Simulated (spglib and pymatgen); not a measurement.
Here is the system:

```xyz
5
Lattice="-2.0407 2.0407 5.6967 2.0407 -2.0407 5.6967 2.0407 2.0407 -5.6967" Properties=species:S:1:pos:R:3 pbc="T T T"
Ca     0.0000     0.0000     0.0000
Al     2.0407     0.0000     2.8484
Al     0.0000     2.0407     2.8484
Zn     0.0000     0.0000     4.4648
Zn     0.0000     0.0000     6.9287
```

### Question
Reduce this cell to its standard setting and name the space group.

### Answer
Tetragonal, point group 4/mmm, Pearson symbol tI10; the primitive cell holds 5 atoms. Sites, in one of the equivalent choices of origin:

Space group I4/mmm (No. 139); a = 4.0814 Å, b = 4.0814 Å, c = 11.3934 Å, α = 90.00°, β = 90.00°, γ = 90.00°

| atom | site | symmetry | x | y | z |
|---|---|---|---|---|---|
| Ca | 2a | 4/mmm | 0.0000 | 0.0000 | 0.0000 |
| Al | 4d | -4m2 | 0.0000 | 0.5000 | 0.2500 |
| Zn | 4e | 4mm | 0.0000 | 0.0000 | 0.3919 |

Structure: Materials Project mp-30175, relaxed with DFT. By spglib and pymatgen, symprec 0.01 Å.
